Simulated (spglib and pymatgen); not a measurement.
LuAlSi: one structure

This cell was written in a non-standard basis with a shifted origin.

```yaml
crystal:
  lattice:
    - [-1.66478, -7.10614, -2.63794]
    - [0.05437, -7.71259, 0.86054]
    - [-2.11539, 3.16546, 3.81241]
  atoms:
    - { symbol: Al, position: [0.04322, 0.74386, 0.28786] }
    - { symbol: Al, position: [0.54322, 0.74386, 0.78786] }
    - { symbol: Lu, position: [0.48863, 0.04845, 0.42868] }
    - { symbol: Lu, position: [0.59781, 0.43927, 0.14704] }
    - { symbol: Si, position: [0.89437, 0.14271, 0.74016] }
    - { symbol: Si, position: [0.19207, 0.34501, 0.83556] }
```

Q: Determine the space group and list the independent atoms.

A: Orthorhombic, point group mmm, Pearson symbol oS12; the primitive cell holds 6 atoms. Sites, in one of the equivalent choices of origin:

Space group Cmcm (No. 63); a = 3.9449 Å, b = 10.0277 Å, c = 5.5855 Å, α = 90.00°, β = 90.00°, γ = 90.00°

```
atom  site  symmetry       x       y       z
----  ----  --------  ------  ------  ------
Lu      4c       m2m  0.0000  0.6954  0.2500
Al      4a     2/m..  0.0000  0.0000  0.0000
Si      4c       m2m  0.0000  0.3988  0.2500
```

Coordinates from mp-567229 of the Materials Project (computed, not measured). By spglib and pymatgen, symprec 0.01 Å.
